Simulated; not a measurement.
Input:

Input for the program:
```yaml
crystal:
  periodic: [false, false, false]
  atoms:
    - {symbol: Si, position_ang: [-0.00000000, -0.00000000, -0.63346213]}
    - {symbol: F, position_ang: [0.00000000, 0.00000000, 0.98538554]}
basis:
  gaussian:
    orbitals: cc-pVTZ-DK
magnetization: {spin_polarized: true, initial_magnetization: 1}
correlation: {method: ccsd_t, electrons: outside_noble_gas}
```

**Question.** Predict the final energy.

**Answer.** -389.45552 Eh (X2C-CCSD(T)/cc-pVTZ-DK). The basis has 64 functions.
